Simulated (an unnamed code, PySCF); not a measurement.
Species: CF (charge +1, singlet). SMILES: [C][F+]
Coordinates optimised at B3LYP-D3(BJ)/def2-TZVP (unnamed code):
```xyz
2

C      0.0000     0.0000    -0.6936
F      0.0000     0.0000     0.4624
```
Charge +1, spin multiplicity 1.

Property: vertical ionisation energy (to the doublet state of charge +2; each state is the SCF solution reached for its spin), in eV. Valence correlation only, unless marked. UHF or UKS for open shells. Spin-orbit coupling is left out. No relativistic terms. CBS marks a two-point X^-3 extrapolation of the correlation energy; Hartree-Fock from the larger set.

| level | program | vertical ionisation energy (eV) | minus last row |
|---|---|---|---|
| B3LYP/def2-TZVPD | unnamed code | 25.95 | -0.04 |
| BHLYP/def2-TZVPD | unnamed code | 25.97 | -0.02 |
| CCSD/def2-SVPD | unnamed code | 25.65 | -0.34 |
| CCSD/def2-TZVPPD | unnamed code | 25.91 | -0.08 |
| CCSD(T)/def2-SVPD | unnamed code | 25.59 | -0.40 |
| CCSD(T)/def2-TZVPPD | unnamed code | 25.85 | -0.14 |
| CCSD(T)/CBS(aug-cc-pVTZ,aug-cc-pVQZ) | unnamed code | 25.99 | 0.00 |

For comparison, minus the highest occupied orbital energy (PySCF): 23.57 eV at M06-2X/def2-TZVPD, 22.85 eV at MN15/def2-TZVPD, 22.17 eV at PW6B95/def2-TZVPD.
